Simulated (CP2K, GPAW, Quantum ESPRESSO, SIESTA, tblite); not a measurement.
# Which run comes nearest? P2_1/m (COD entry) LaCN2Cl, displaced supercell (120 atoms)

The cell holds 120 atoms: 24 La, 24 C, 48 N and 24 Cl. Its edges and angles: a = 10.874 Å, b = 12.333 Å, c = 15.100 Å, α = 90.0°, β = 101.0°, γ = 90.0°. It derives from LaCN2Cl (P2_1/m (measured, COD)), repeated 2×3×2. P2_1/m (COD entry) LaCN2Cl (cell 5.33, 4.03, 7.545, 90, 100.8, 90), 2 x 3 x 2 conventional cells, biaxial (x, y) strain +2 %; every coordinate displaced by a Gaussian of 0.03 Å. Then every atom was moved at random, 0.02 Å r.m.s. a Cartesian component.

Geometry: as in the input.

The reference, a calculation:

* method: Kohn-Sham DFT, PBE, SSSP efficiency 1.3.0 pseudopotentials, plane waves (Quantum ESPRESSO 7.5); sssp-pbe-1.3.0-efficiency, cutoffs 60/480 Ry, Γ point
* r.m.s. force component: 2.121 eV/Å
* longest force: 15.54 eV/Å
* pressure: -2.493 GPa
* gap (highest filled to lowest empty level): 2.885 eV
* time: 18 min on 4 MPI ranks of Arm Neoverse V2, shared host
* CPU time: 74 min

Q: Estimate the differences from the reference.
- CP2K PBE, DZVP-MOLOPT-SR, 210/50 Ry, diagonalisation (CP2K 2026.2; 4 MPI ranks)
- SIESTA PBE, DZP, shift 0.01 Ry, mesh 500 Ry (SIESTA 5.4.2; 4 MPI ranks)
- GPAW PBE, LCAO dzp, h 0.18 Å (GPAW 26.7.0; 2 MPI ranks)
- SIESTA PBE, SZ, shift 0.02 Ry, mesh 500 Ry (SIESTA 5.4.2; 1 thread)
- CP2K PBE, DZVP-MOLOPT-SR, 600/50 Ry, diagonalisation (CP2K 2026.2; 4 MPI ranks)
- GPAW PBE, LCAO dzp, h 0.18 Å, other mixer settings (GPAW 26.7.0; 2 MPI ranks)
- tblite GFN1-xTB (tblite 0.8.0; 1 thread)
- SIESTA PBE, SZ, shift 0.01 Ry, mesh 500 Ry (SIESTA 5.4.2; 1 thread)
- SIESTA PBE, DZP, shift 0.04 Ry, mesh 500 Ry (SIESTA 5.4.2; 4 MPI ranks)
- CP2K PBE, TZVP-MOLOPT (SR for La), 600/50 Ry, diagonalisation (CP2K 2026.2; 4 MPI ranks)

Differences are against the plane-wave reference, forces as r.m.s. over components; share is that over the reference's r.m.s. force, slope the least-squares factor from reference forces to these. Total energies of different programs have different zeros and aren't compared.

```
                                                          run  Δ force, r.m.s. (meV/Å)  share (%)  slope  Δ pressure (GPa)  Δ gap (eV)  cores  CPU time  memory (GiB)
                                                    reference                        -          -      -                 -           -      4    74 min            14
CP2K PBE, DZVP-MOLOPT-SR, 210/50 Ry, diagonalisation (coarse)                      132       6.21  1.024             0.908       0.272      4         -             -
                  SIESTA PBE, DZP, shift 0.01 Ry, mesh 500 Ry                      625       29.4  1.119              2.52       0.151      4         -             -
                                 GPAW PBE, LCAO dzp, h 0.18 Å                      559       26.3  1.073                 -     -0.0388      2         -             -
          SIESTA PBE, SZ, shift 0.02 Ry, mesh 500 Ry (coarse)                     2938        139  1.350             0.386       0.353      1         -             -
         CP2K PBE, DZVP-MOLOPT-SR, 600/50 Ry, diagonalisation                      120       5.67  1.024             0.874       0.271      4         -             -
           GPAW PBE, LCAO dzp, h 0.18 Å, other mixer settings                      558       26.3  1.073                 -     -0.0384      2         -             -
                                              tblite GFN1-xTB                      649       30.6  0.903              1.21           -      1         -             -
          SIESTA PBE, SZ, shift 0.01 Ry, mesh 500 Ry (coarse)                     3051        144  1.353              5.96       0.391      1         -             -
         SIESTA PBE, DZP, shift 0.04 Ry, mesh 500 Ry (coarse)                      389       18.3  1.067             -9.30      0.0942      4         -             -
CP2K PBE, TZVP-MOLOPT (SR for La), 600/50 Ry, diagonalisation                     45.8       2.16  1.001             0.661       0.294      4         -             -
```

Rows marked coarse were listed beforehand as settings not expected to be converged; some can still land near the reference.

CPU time is summed over cores on a shared host, where runs went side by side, so it is rough. Memory under MPI is the largest rank's times the ranks.

The PBE runs in local orbitals, coarse settings apart, differ by 2.2 % (CP2K PBE, TZVP-MOLOPT (SR for La), 600/50 Ry, diagonalisation) to 29 % (SIESTA PBE, DZP, shift 0.01 Ry, mesh 500 Ry); basis, grid and potentials can all enter. Tight binding differs by 31 % (tblite GFN1-xTB); it is another model, with fitted parameters of its own, and the xTB methods hold dispersion. tblite GFN1-xTB needed 149 SCF steps. Runs with settings chosen to be coarse differ by 6.2 % (CP2K PBE, DZVP-MOLOPT-SR, 210/50 Ry, diagonalisation) to 144 % (SIESTA PBE, SZ, shift 0.01 Ry, mesh 500 Ry), their programs' other errors included. Periodic xTB results under one method name differ between programs and library versions. The published positions, changed by the recipe (random displacements or longer bonds to H), lie far from the minimum at this level of theory. The electronic-structure runs sample only Γ, in a cell whose shortest periodic width is 11 Å.

[Logs are printed without paths, hosts, clocks, repeated set-up lines and the standing remarks that a program may print on its own settings, such as how far it seeks lower states.]

[Hosts, paths, dates, database ids (printed as entryN), source tags and the programs' standing remarks are cut or masked in the printed files.]
